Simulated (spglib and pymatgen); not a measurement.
**NaTiPO5 structure problem**

The cell below is in an arbitrary setting: basis, origin, orientation and order of atoms are not standard.

```
NaTiPO5
1.0
    1.95562    -5.19724     6.54436
    3.24136   -14.17834    -0.97224
    4.27222    -3.85881    -4.34115
Na O P Ti
4 20 4 4
Cartesian
  3.19025 -12.33875  -1.04501
  3.89494  -7.35775  -2.92799
  2.42765  -7.20580   1.48076
  5.99518 -16.04561  -0.97741
  5.46933  -8.15016  -1.29589
  3.05279  -5.47547  -0.06377
  7.43714 -19.90683   1.66778
  3.59598  -3.74954  -2.86939
  4.94260 -12.83542  -3.20464
  1.16444  -3.81961  -0.56627
  4.40861  -8.69377   0.97118
  3.10575  -8.87247  -1.20485
  6.78437 -14.53089  -2.70055
  6.93152 -15.29229   2.27890
  4.74472 -16.26275   3.68802
  3.90672 -13.82998   2.64779
  6.61643 -17.48949   0.63264
  3.66680 -10.91181   4.33232
  4.45346 -15.72494   1.00203
  3.13505  -6.27209   4.90709
  4.91422 -13.30831   0.36006
  4.94752 -10.56794  -0.70075
  2.82881  -8.47904   3.29210
  5.22932 -11.11111   2.00632
  1.65153  -5.29557  -0.71446
  4.48932  -9.08975  -0.53692
  3.96637 -14.24898   1.15021
  5.40081 -14.31361  -3.36848
  7.71927 -18.69875   0.02149
  4.12647  -9.90185   2.61747
  5.61171 -16.84522   2.28761
  6.23403 -11.75537   0.35135
```

Problem. Find the space group, the conventional cell and the occupied Wyckoff positions.

Solution. Monoclinic, point group 2/m, Pearson symbol mP32; the primitive cell holds 32 atoms. Sites, in one of the equivalent choices of origin:

Space group P2₁/c (No. 14); a = 6.726 Å, b = 8.583 Å, c = 7.210 Å, α = 90.00°, β = 115.39°, γ = 90.00°

```csv
atom,site,symmetry,x,y,z
Na,4e,1,0.7505,0.0790,0.2275
Ti,4e,1,0.2485,0.2573,0.0169
P,4e,1,0.7496,0.4294,0.2494
O,4e,1,0.2477,0.3176,0.2480
O,4e,1,0.3373,0.0333,0.1234
O,4e,1,0.1590,0.0313,0.3751
O,4e,1,0.0695,0.8180,0.1042
O,4e,1,0.5635,0.3217,0.1008
```

Coordinates from mp-6358 of the Materials Project (computed, not measured). Worked out with spglib and pymatgen to 0.01 Å.
